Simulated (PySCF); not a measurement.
Gas-phase reaction: 2 GeF2 + 4 CH3CHF2 + GeH4 = 3 GeF4 + 4 C2H5

Computed with PySCF (xtb for GFN2) and rigid-rotor harmonic-oscillator thermochemistry at 1 bar. † marks an energy on the PBE0/def2-TZVP geometry and frequencies; other levels use their own. MP2 freezes the core. Open shells (unrestricted): C2H5 (multiplicity 2); the rest are closed-shell singlets. GFN2 has no spin-polarisation term. B3LYP is the form with VWN-RPA correlation. Ge: all electrons, no relativistic terms. MP2 isn't extrapolated to the basis-set limit.

```json
[
 {"level": "B3LYP/def2-TZVP†", "ΔH°(298 K), kJ": "-80"},
 {"level": "BLYP/def2-TZVP†", "ΔH°(298 K), kJ": "[?]"},
 {"level": "GFN2-xTB", "ΔH°(298 K), kJ": "658"},
 {"level": "M06-2X/def2-TZVP†", "ΔH°(298 K), kJ": "-227"},
 {"level": "MP2/def2-SVP†", "ΔH°(298 K), kJ": "[?]"},
 {"level": "MP2/def2-TZVPP†", "ΔH°(298 K), kJ": "[?]"},
 {"level": "PBE0/def2-SVP†", "ΔH°(298 K), kJ": "10"}
]
```

Problem. What belongs in the gaps?

Solution. 
- BLYP/def2-TZVP†, ΔH°(298 K), kJ: -39
- MP2/def2-SVP†, ΔH°(298 K), kJ: -170
- MP2/def2-TZVPP†, ΔH°(298 K), kJ: -219
